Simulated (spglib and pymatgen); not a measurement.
DyAl2 in Fd-3m

Space group Fd-3m, origin choice 1 (No. 227); a = 7.8257 Å, b = 7.8257 Å, c = 7.8257 Å, α = 90.00°, β = 90.00°, γ = 90.00°

```csv
atom,site,symmetry,x,y,z
Dy,8b,-43m,0.5000,0.5000,0.5000
Al,16c,.-3m,0.1250,0.1250,0.1250
```

In the conventional cell, repeated periodically, the Dy atom at (0.5000, 0.5000, 0.5000) of the first cell is removed; no atom relaxes.

Question: Give the symmetry of the changed crystal and its independent sites.

Answer: Cubic, point group -43m (order 24, from 48), Pearson symbol cP23. (No energy is implied.) Sites in one of the equivalent settings:

Space group P-43m (No. 215); a = 7.826 Å, b = 7.826 Å, c = 7.826 Å, α = 90.00°, β = 90.00°, γ = 90.00°

| atom | site | symmetry | x | y | z |
|---|---|---|---|---|---|
| Dy | 4e | .3m | 0.7500 | 0.7500 | 0.7500 |
| Dy | 3d | -42.m | 0.0000 | 0.0000 | 0.5000 |
| Al | 4e | .3m | 0.1250 | 0.1250 | 0.1250 |
| Al | 12i | ..m | 0.1250 | 0.3750 | 0.3750 |

Coordinates from mp-803 of the Materials Project (computed, not measured). By spglib and pymatgen, symprec 0.01 Å.
